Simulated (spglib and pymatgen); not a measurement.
## Sn$_{7}$Ru$_{3}$ structure problem

Space group Im-3m (No. 229); a = b = c = 9.4058 Å, α = β = γ = 90.00°

```json
[
 {"atom": "Sn", "site": "12d", "symmetry": "-4m.2", "x": "0.0000", "y": "0.2500", "z": "0.5000"},
 {"atom": "Sn", "site": "16f", "symmetry": ".3m", "x": "0.1606", "y": "0.1606", "z": "0.1606"},
 {"atom": "Ru", "site": "12e", "symmetry": "4m.m", "x": "0.0000", "y": "0.0000", "z": "0.3449"}
]
```

Q: List the spots of the zero-order Laue zone for the beam along [001].

A: one of each Friedel pair, out to 0.60 1/Å (kinematic intensities, thin crystal, no double diffraction; above 0.5 % of the strongest):

```csv
hkl,g (1/Å),d (Å),I (%)
200,0.213,4.703,4.2
020,0.213,4.703,4.2
310,0.336,2.974,16
3 -1 0,0.336,2.974,16
130,0.336,2.974,16
1 -3 0,0.336,2.974,16
400,0.425,2.351,9.6
040,0.425,2.351,9.6
330,0.451,2.217,100
3 -3 0,0.451,2.217,100
420,0.475,2.103,11
4 -2 0,0.475,2.103,11
240,0.475,2.103,11
2 -4 0,0.475,2.103,11
440,0.601,1.663,31
4 -4 0,0.601,1.663,31
```

Coordinates from mp-22344 of the Materials Project (computed, not measured). (spglib and pymatgen; tolerance 0.01 Å.)
